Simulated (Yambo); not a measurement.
Yambo run on AgCl (space group P2_1/m, No. 11). The wavefunctions come from this Quantum ESPRESSO step (PBEsol, PseudoDojo standard norm-conserving files, scalar-relativistic):

```
&CONTROL
  calculation = 'nscf'
  pseudo_dir = './pseudo'
  outdir = './out'
/
&SYSTEM
  ibrav = 0
  nat = 4
  ntyp = 2
  ecutwfc = 82.0
  ecutrho = 328.0
  occupations = 'fixed'
  force_symmorphic = .true.
  nbnd = 137
/
&ELECTRONS
  conv_thr = 4e-09
  diago_full_acc = .true.
  diago_thr_init = 1e-08
/
ATOMIC_SPECIES
Cl 35.4500 Cl.upf
Ag 107.8682 Ag.upf
CELL_PARAMETERS angstrom
  3.846204192000   0.000000000000  -0.052771538000
  0.000000000000   3.842414898000   0.000000000000
 -0.612815292000   0.000000000000   5.379583627000
ATOMIC_POSITIONS crystal
Cl   0.708438942300   0.750000000000   0.265202589700
Cl   0.291561057700   0.250000000000   0.734797410300
Ag   0.189702535000   0.250000000000   0.219204000500
Ag   0.810297465000   0.750000000000   0.780795999500
K_POINTS automatic
4 4 2 0 0 0
```

Yambo input:

```
rim_cut
gw0
dyson
el_el_corr
HF_and_locXC
ppa
em1d
RandQpts= 1000000
RandGvec= 1 Ry
EXXRLvcs= 82 Ry
VXCRLvcs= 328 Ry
Chimod= "HARTREE"
% BndsRnXp
 9 | 136 |
%
NGsBlkXp= 7 Ry
% LongDrXp
 1.0 | 1.0 | 1.0 |
%
PPAPntXp= 27.2114 eV
% GbndRnge
 1 | 136 |
%
GTermKind= "BG"
DysSolver= "n"
ExtendOut
% QPkrange
 1 | 1 | 26 | 27 |
 2 | 2 | 26 | 27 |
 6 | 6 | 26 | 27 |
 13 | 13 | 26 | 27 |
 14 | 14 | 26 | 27 |
 17 | 17 | 26 | 27 |
 18 | 18 | 26 | 27 |
%
```

k points by index: 1 = Γ, 2 = (0, 0, -0.5), 6 = (0, -0.5, -0.5), 13 = (-0.5, 0, 0), 14 = (-0.5, 0, -0.5), 17 = (-0.5, -0.5, 0), 18 = (-0.5, -0.5, -0.5).

Table of the .qp output:

```
#    K-point    Band    Eo [eV]    E [eV]    E-Eo [eV]    Vxc [eV]    Vnlxc [eV]    Sc|Eo [eV]    Sc|E [eV]    dSc/dw|Eo [eV]    Re(Z)    Im(Z)
#
    1    26    -1.708153    -2.736986    -1.028833    -19.65656    -24.96602    4.010001    4.280628    -7.157232    0.791750    -0.756823E-3
    1    27    0.679120    1.222694    0.543574    -11.94672    -7.733613    -3.556348    -3.669528    -5.664983    0.827687    -0.001042
    2    26    -1.228425    -2.145011    -0.916586    -20.62999    -25.58988    3.808787    4.043304    -6.961469    0.796285    -0.001124
    2    27    3.047768    3.622355    0.574587    -13.92345    -9.650479    -3.569212    -3.698384    -6.116459    0.816474    -0.001144
    6    26    -0.043832    -0.951151    -0.907319    -21.17420    -26.00054    3.690707    3.919026    -6.846655    0.798969    -0.001204
    6    27    3.757585    4.241447    0.483862    -10.35906    -5.883190    -3.895152    -3.992009    -5.445798    0.833242    -0.001198
    13    26    -0.048088    -0.984363    -0.936275    -21.47674    -26.46656    3.817805    4.053550    -6.850730    0.798874    -0.001207
    13    27    4.294239    4.950479    0.656241    -13.55172    -8.733145    -4.012255    -4.162331    -6.222297    0.813890    -0.839628E-3
    14    26    0.000000    -0.932384    -0.932384    -21.37676    -26.32668    3.782873    4.017538    -6.847782    0.798943    -0.001202
    14    27    3.275138    3.774877    0.499739    -10.68700    -6.253108    -3.832266    -3.934157    -5.547134    0.830665    -0.985676E-3
    17    26    -1.725195    -2.803557    -1.078362    -22.33137    -28.34734    4.651472    4.937615    -7.219410    0.790318    -0.001456
    17    27    2.251692    3.005693    0.754001    -12.29840    -7.489375    -3.899998    -4.055029    -5.594250    0.829471    -0.001119
    18    26    -1.324568    -2.287444    -0.962876    -21.08204    -26.36746    4.072921    4.322542    -7.052835    0.794158    -0.001998
    18    27    3.948418    4.695704    0.747286    -13.74463    -8.925813    -3.904033    -4.071529    -6.098998    0.816904    -0.207429E-3
```
(The two width columns are left out.) Convergence of these settings isn't established.

Spin-orbit coupling is not included.

Geometry relaxed with PBEsol.

This is not the ordinary phase of the substance; no match was found in the copy of COD used, and its stability was not checked.
